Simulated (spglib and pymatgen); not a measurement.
**K$_{2}$H$_{2}$RuO$_{5}$ structure problem**

An unreduced description of a crystal follows.

```
CELL_PARAMETERS angstrom
      6.84474     0.00000   -10.71409
      0.00000     8.17448     0.00000
      0.00000     8.17448    10.71409
ATOMIC_POSITIONS crystal
  H  0.34624 0.78757 0.58114
  H  0.85704 0.17017 0.89494
  H  0.13524 0.08137 0.48374
  H  0.63524 0.04117 0.17314
  H  0.64604 0.07117 0.79754
  H  0.84624 0.91297 0.49774
  H  0.14604 0.02977 0.88094
  H  0.35704 0.50877 0.20554
  K  0.03424 0.60427 0.29004
  K  0.87214 0.96427 0.77274
  K  0.95804 0.30567 0.08864
  K  0.53424 0.72027 0.16484
  K  0.62014 0.52167 0.02074
  K  0.12014 0.63107 0.60594
  K  0.37214 0.68447 0.35794
  K  0.45804 0.17127 0.21384
  O  0.36654 0.01637 0.36574
  O  0.20154 0.44527 0.27134
  O  0.51354 0.17327 0.00734
  O  0.01354 0.19267 0.40614
  O  0.47874 0.30927 0.37134
  O  0.84914 0.17737 0.46924
  O  0.34914 0.51737 0.61544
  O  0.62574 0.86917 0.01294
  O  0.86654 0.64357 0.75374
  O  0.64314 0.86957 0.76324
  O  0.67154 0.16357 0.82374
  O  0.32074 0.93237 0.55494
  O  0.14314 0.23717 0.90944
  O  0.29074 0.70227 0.86054
  O  0.79074 0.10927 0.10734
  O  0.70154 0.54467 0.51814
  O  0.12574 0.27237 0.62494
  O  0.82074 0.81917 0.47294
  O  0.17154 0.88637 0.90574
  O  0.97874 0.12627 0.97254
  Ru 0.08744 0.05027 0.64894
  Ru 0.90484 0.46947 0.72974
  Ru 0.40484 0.11387 0.46634
  Ru 0.58744 0.16787 0.91234
```

Q: Determine the space group and list the independent atoms.

A: Orthorhombic, point group 222, Pearson symbol oP40; the primitive cell holds 40 atoms. Sites, in one of the equivalent choices of origin:

Space group P2₁2₁2₁ (No. 19); a = 6.8447 Å, b = 8.1745 Å, c = 10.7141 Å, α = β = γ = 90.00°

```tsv
atom	site	symmetry	x	y	z
K	4a	1	0.3760	0.0973	0.4574
K	4a	1	0.0381	0.2454	0.1874
H	4a	1	0.1391	0.5746	0.0947
H	4a	1	0.1499	0.2290	0.7083
Ru	4a	1	0.5913	0.0595	0.1183
O	4a	1	0.2054	0.4231	0.3734
O	4a	1	0.0174	0.5409	0.0506
O	4a	1	0.3530	0.0069	0.1769
O	4a	1	0.6296	0.2576	0.0560
O	4a	1	0.6754	0.1524	0.2910
```

Structure: Materials Project mp-696941, relaxed with DFT. Worked out with spglib and pymatgen to 0.01 Å.
